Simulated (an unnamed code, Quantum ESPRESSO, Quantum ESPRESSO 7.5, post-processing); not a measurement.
**C4 chain between two Al chains: ballistic transmission**

How well does the junction conduct in the ballistic limit? It is: C4 chain between two Al chains.

Program: Quantum ESPRESSO 7.5. Level of theory: plane-wave DFT, LDA, GBRV ultrasoft pseudopotentials (cross-check by the unnamed code with PAW datasets). Results are calculated unless marked as measured.

Report form: the programs' logs are mostly left out.

**1. Starting point**

The cell holds 16 atoms: 12 Al and 4 C. Its edges and angles: a = 7.500 Å, b = 7.500 Å, c = 33.711 Å, α = 90.0°, β = 90.0°, γ = 90.0°. Regions: left lead, 6 atoms (6 Al); channel, 4 atoms (4 C); right lead, 6 atoms (6 Al). Vacuum lies along a and b. The structure is stacked along c, and the current runs across the ab planes.

**2. Ground state**

One periodic cell holds a stretch of lead, the junction and more lead; the atoms stay as built.

The input, scf.in:

```
&control
  prefix = 'scf'
  outdir = './out'
  pseudo_dir = './pseudo'
  calculation = 'scf'
  tprnfor = .true.
/
&system
  ibrav = 0
  nat = 16
  ntyp = 2
  ecutwfc = 34
  ecutrho = 170
  occupations = 'smearing'
  smearing = 'mv'
  degauss = 0.01
/
&electrons
  conv_thr = 1e-07
  mixing_beta = 0.25
  electron_maxstep = 120
  mixing_mode = 'local-TF'
/
ATOMIC_SPECIES
  Al  26.9815  al_lda_v1.uspp.F.UPF
  C   12.0110  c_lda_v1.2.uspp.F.UPF
CELL_PARAMETERS angstrom
  7.50000000000000 0.00000000000000 0.00000000000000
  0.00000000000000 7.50000000000000 0.00000000000000
  0.00000000000000 0.00000000000000 33.71080000000000
ATOMIC_POSITIONS crystal
  Al  0.500000000000 0.500000000000 0.000000000000
  Al  0.500000000000 0.500000000000 0.071193801393
  Al  0.500000000000 0.500000000000 0.142387602786
  Al  0.500000000000 0.500000000000 0.213581404179
  Al  0.500000000000 0.500000000000 0.284775205572
  Al  0.500000000000 0.500000000000 0.355969006965
  C   0.500000000000 0.500000000000 0.408041339867
  C   0.500000000000 0.500000000000 0.444528163081
  C   0.500000000000 0.500000000000 0.484278035526
  C   0.500000000000 0.500000000000 0.520764858740
  Al  0.500000000000 0.500000000000 0.572837191642
  Al  0.500000000000 0.500000000000 0.644030993035
  Al  0.500000000000 0.500000000000 0.715224794428
  Al  0.500000000000 0.500000000000 0.786418595821
  Al  0.500000000000 0.500000000000 0.857612397214
  Al  0.500000000000 0.500000000000 0.928806198607
K_POINTS automatic
  1 1 3 0 0 0
```

On the command line:

```sh
$ OMP_NUM_THREADS=1 mpirun -n 2 pw.x -nk 1 -in scf.in > scf.out
```

Hardware: 2 MPI ranks of Arm Neoverse V1, shared host.

This step gave:

| Item | Value |
| --- | --- |
| free energy | -1680.4894 eV |
| Fermi energy | -2.733 eV |

The run needed 27 iterations to bring the estimated error under 1e-07 Ry; the largest force on any atom, held or free, is 2.42 eV/Å.

**3. Transmission with pwcond.x**

prefixt takes both regions from one run: the lead from 0 to bdl, the scattering region from bdl to bds (units of alat). ikind = 1 puts the same lead on both sides. The program's T_tot counts both spins in a run without spin; the tables below give T per spin.

The input, cond.in:

```
&inputcond
  outdir = './out'
  prefixt = 'scf'
  tran_file = 'cond.dat'
  bdl = 0.6400000000
  bds = 4.4947733333
  ikind = 1
  ewind = 4.0
  epsproj = 1e-05
  nz1 = 7
  energy0 = 2.0
  denergy = -0.1
/
1
  0.00000000 0.00000000 1.00000000
41
```

On the command line:

```sh
$ OMP_NUM_THREADS=1 mpirun -n 2 pwcond.x -in cond.in > cond.out
```

Read from the output:

```
lead channels at the Fermi level, one spin : 2
transmission at the Fermi level, one spin  : 1.742
conductance                                : 1.742 G₀
```

Per spin. Table of open channels by energy, zero at the Fermi level:

```
energy (eV)  open channels
      -2.00              1
      -1.90              1
      -1.80              1
      -1.70              1
      -1.60              1
      -1.50              1
      -1.40              1
      -1.20              0
      -1.10              0
      -1.00              0
      -0.90              0
      -0.80              0
      -0.70              0
      -0.60              0
      -0.50              0
      -0.40              0
      -0.30              2
      -0.20              2
      -0.10              2
       0.00              2
       0.10              2
       0.20              2
       0.30              2
       0.40              2
       0.50              2
       0.60              2
       0.70              2
       0.80              3
       0.90              3
       1.00              3
       1.10              3
       1.20              3
       1.40              3
       1.50              3
       1.60              3
       1.70              3
       1.80              3
       1.90              3
       2.00              3
```

Per spin. Transmission against energy, zero at the Fermi level:

```
energy (eV)  transmission
      -2.00        1.7e-4
      -1.80        1.3e-4
      -1.60        8.5e-5
      -1.40        3.7e-5
      -1.20             0
      -1.00             0
      -0.90             0
      -0.70             0
      -0.50             0
      -0.30         0.877
      -0.10          1.63
       0.00          1.74
       0.10          1.71
       0.30          1.65
       0.50          1.77
       0.70          1.89
       0.90          1.97
       1.00          2.00
       1.20          2.00
       1.40          1.96
       1.60          1.89
       1.80          1.83
       2.00          1.79
```

At no point does T exceed the number of channels.

**4. Transmission with pwcond.x, with ewind = 2.0 and epsproj = 0.001**

How much does a setting matter? One run is repeated with a change.

The input, cond.w.in:

```
&inputcond
  outdir = './out'
  prefixt = 'scf'
  tran_file = 'cond.w.dat'
  bdl = 0.6400000000
  bds = 4.4947733333
  ikind = 1
  ewind = 2.0
  epsproj = 0.001
  nz1 = 7
  energy0 = 2.0
  denergy = -0.1
/
1
  0.00000000 0.00000000 1.00000000
41
```

On the command line:

```sh
$ OMP_NUM_THREADS=1 mpirun -n 2 pwcond.x -in cond.w.in > cond.w.out
```

The changed values were drawn from a wide range, not chosen for quality; the comparison shows what they did here together.

Beside the run it was changed from:

```
                                  quantity  this run  unchanged run  difference
 transmission at the Fermi level, one spin     1.738          1.742     -0.0037
lead channels at the Fermi level, one spin         2              2           0
```

Over all energies T moves by up to 0.0089, at -0.3 eV.

The physical values in this table move by up to 0.22 %.

**5. Transmission with pwcond.x, with ikind = 2**

Another try, with an input changed as a hurried user might.

cond.bad.in is the input of step 3 with these lines changed:

```diff
@@ -3,6 +3,6 @@
   prefixt = 'scf'
-  tran_file = 'cond.dat'
+  tran_file = 'cond.bad.dat'
   bdl = 0.6400000000
   bds = 4.4947733333
-  ikind = 1
+  ikind = 2
   ewind = 4.0
```

On the command line:

```sh
$ OMP_NUM_THREADS=1 mpirun -n 2 pwcond.x -in cond.bad.in > cond.bad.out
```

Hardware: 2 MPI ranks.

The run ended with an error.

The program's message: “Error in routine init_orbitals (1): Too big atomic spheres”

The change that led to it: inputcond.ikind = 2.

The message: “init_orbitals (1): Too big atomic spheres”. ikind = 2 asks for a second, right-hand lead, for which no boundary (bdr) or run was given; ikind = 1 fits one lead on both sides.

**6. Cross-check with the unnamed code**

As a check, the same structure is run in the unnamed code.

Level of this step: plane-wave DFT, LDA, unnamed-code PAW (unnamed code).

The input, input.yaml:

```yaml
crystal:
  lattice:
    - [7.5, 0.0, 0.0]
    - [0.0, 7.5, 0.0]
    - [0.0, 0.0, 33.7108]
  atoms:
    - { symbol: Al, position: [0.5, 0.5, 0.0] }
    - { symbol: Al, position: [0.5, 0.5, 0.0711938014] }
    - { symbol: Al, position: [0.5, 0.5, 0.1423876028] }
    - { symbol: Al, position: [0.5, 0.5, 0.2135814042] }
    - { symbol: Al, position: [0.5, 0.5, 0.2847752056] }
    - { symbol: Al, position: [0.5, 0.5, 0.355969007] }
    - { symbol: C, position: [0.5, 0.5, 0.4080413399] }
    - { symbol: C, position: [0.5, 0.5, 0.4445281631] }
    - { symbol: C, position: [0.5, 0.5, 0.4842780355] }
    - { symbol: C, position: [0.5, 0.5, 0.5207648587] }
    - { symbol: Al, position: [0.5, 0.5, 0.5728371916] }
    - { symbol: Al, position: [0.5, 0.5, 0.644030993] }
    - { symbol: Al, position: [0.5, 0.5, 0.7152247944] }
    - { symbol: Al, position: [0.5, 0.5, 0.7864185958] }
    - { symbol: Al, position: [0.5, 0.5, 0.8576123972] }
    - { symbol: Al, position: [0.5, 0.5, 0.9288061986] }
kpoints:
  mp_grid: { grid: [1, 1, 4] }
hamiltonian:
  xc: lda
scf:
  occupations: { method: fermi_dirac, width: 0.1 }
  convergence: { dr2_threshold: 1.0e-08 }
output:
  transmission:
    leads: [[0, 1]]
    e_range: [-2.0, 2.0]
    de: 0.05
    kmesh: [1, 1]
    reduced_basis: true
  write_potential: true
  write_density: true
  volumetric_format: npy
```

On the command line:

```sh
$ dft run input.yaml --threads 2 --pin off --max-ram 4096MiB --backend cpu --events-out ev --progress --plain --runs-dir out
```

The job ended after 68 s (2 threads; peak memory 1.7 GiB).

This step gave:

* free energy: -7095.0352 eV
* energy at zero smearing: -7094.7365 eV
* smearing term TS: 0.5974 eV
* Fermi energy: -2.686 eV
* symmetry operations: 16
* transmission at the Fermi level, one spin: 1.620
* step of the lead's Hamiltonian over a period: 9.4 meV

Per spin. The transmission by energy, zero at the Fermi level:

```
energy (eV)  transmission
     -2.000        1.7e-4
     -1.800        1.2e-4
     -1.600        7.8e-5
     -1.400        3.1e-5
     -1.200             0
     -1.000             0
     -0.800             0
     -0.600             0
     -0.400         0.190
     -0.200          1.32
      0.000          1.62
      0.200          1.66
      0.400          1.73
      0.600          1.85
      0.800          1.95
      1.000          2.00
      1.050          2.00
      1.200          1.99
      1.400          1.94
      1.600          1.88
      1.800          1.82
      2.000          1.77
```

Per spin. Open channels against energy, zero at the Fermi level:

```
energy (eV)  open channels
      -2.00              1
      -1.90              1
      -1.80              1
      -1.70              1
      -1.55              1
      -1.45              1
      -1.35              1
      -1.25              0
      -1.15              0
      -1.05              0
      -0.90              0
      -0.80              0
      -0.70              0
      -0.60              0
      -0.50              0
      -0.40              2
      -0.25              2
      -0.15              2
      -0.05              2
       0.00              2
       0.05              2
       0.15              2
       0.25              2
       0.40              2
       0.50              2
       0.60              2
       0.70              2
       0.80              3
       0.90              3
       1.05              3
       1.15              3
       1.25              3
       1.35              3
       1.45              3
       1.55              3
       1.70              3
       1.80              3
       1.90              3
       2.00              3
```

The unnamed code finds T = 1.62 against pwcond's 1.74.

**7. All levels side by side**

All levels:

```
                   step  T at the Fermi level (per spin)  conductance (G0)  r.m.s. T(E) from the first  CPU time of the step (s)  peak memory (GiB)
                unnamed                             1.62                 -                           0                     130.2              1.655
                 pwcond                            1.742             1.742                     0.04417                         -                  -
pwcond, changed setting                            1.738             1.738                     0.04437                         -                  -
```

Per spin. Table of transmission by energy, zero at the Fermi level:

```
energy (eV)  unnamed  pwcond  pwcond, changed setting
      -2.00  1.7e-4  1.7e-4                   1.7e-4
      -1.90  1.5e-4  1.5e-4                   1.5e-4
      -1.80  1.2e-4  1.3e-4                   1.3e-4
      -1.70  1.0e-4  1.1e-4                   1.1e-4
      -1.60  7.8e-5  8.5e-5                   8.8e-5
      -1.50  5.5e-5  6.2e-5                   6.5e-5
      -1.40  3.1e-5  3.7e-5                   4.0e-5
      -1.20       0       0                        0
      -1.10       0       0                        0
      -1.00       0       0                        0
      -0.90       0       0                        0
      -0.80       0       0                        0
      -0.70       0       0                        0
      -0.60       0       0                        0
      -0.50       0       0                        0
      -0.40   0.190       0                        0
      -0.30   0.965   0.877                    0.868
      -0.20    1.32    1.32                     1.31
      -0.10    1.53    1.63                     1.63
       0.00    1.62    1.74                     1.74
       0.10    1.65    1.71                     1.70
       0.20    1.66    1.65                     1.65
       0.30    1.69    1.65                     1.65
       0.40    1.73    1.70                     1.69
       0.50    1.79    1.77                     1.76
       0.60    1.85    1.84                     1.83
       0.70    1.91    1.89                     1.89
       0.80    1.95    1.93                     1.93
       0.90    1.98    1.97                     1.97
       1.00    2.00    2.00                     1.99
       1.10    2.00    1.96                     1.96
       1.20    1.99    2.00                     2.00
       1.40    1.94    1.96                     1.96
       1.50    1.91    1.92                     1.93
       1.60    1.88    1.89                     1.89
       1.70    1.85    1.86                     1.86
       1.80    1.82    1.83                     1.84
       1.90    1.80    1.81                     1.81
       2.00    1.77    1.79                     1.79
```

**8. Worked from the printed numbers**

G = 1.74 × 77.48 µS = 135 µS a cell, a resistance of 7.41 kΩ.

**9. Results**

```
conductance from T at the Fermi level, a cell (G₀ = 2e²/h) : 1.74 G₀
lead channels per spin                                     : 2.00
the same conductance by unnamed                            : 1.62 G₀
```

In words: The junction conducts 1.74 G₀ a cell at the Fermi level (LDA, GBRV ultrasoft). At the Fermi level the junction passes 87 % of what the leads offer. At the Fermi level pwcond and the unnamed code differ by 7.6 %. Over -2 to 2 eV, T lies between 0 and 2.0 per spin. The geometry is as built, not relaxed, and the leads are short.

[Logs are printed without paths, hosts, clocks, repeated set-up lines and the standing remarks that a program may print on its own settings, such as how far it seeks lower states.]

[Hosts, paths, dates, database ids (printed as entryN), source tags and the programs' standing remarks are cut or masked in the printed files.]

[Maps of the electrostatic potential energy from the unnamed code leave out the sawtooth potential of an applied field or a dipole correction, so their vacuum need not be flat; planar profiles and work functions include it.]
